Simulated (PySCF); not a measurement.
BrHMgS, SMILES [Br][Mg][SH]. Atoms are numbered in the order given.

```xyz
4

Mg     0.0154     0.6689     0.0000
Br    -0.0034    -1.6663     0.0000
S      0.0751     2.9527     0.0000
H     -1.2676     3.0524     0.0000
```
Charge 0, spin multiplicity 1.

Geometry: B3LYP-D3(BJ)/def2-TZVP. One conformer was computed; it need not be the lowest.

The numbers are results of B3LYP-D3(BJ)/def2-TZVP (PySCF), not measurements.

Frequencies are harmonic and unscaled.

| mode | ν (cm⁻¹) | IR (km/mol) | moving atoms (share of kinetic energy) |
|---|---|---|---|
| 1 | 90 | 34.7 | Mg 77 %, S 13 % |
| 2 | 99 | 33.0 | Mg 79 %, S 14 % |
| 3 | 243 | 1.7 | S 56 %, Br 37 % |
| 4 | 527 | 56.7 | Mg 52 %, H 40 % |
| 5 | 557 | 63.5 | H 53 %, Mg 29 %, S 17 % |
| 6 | 2656 | 1.8 | H 97 % |
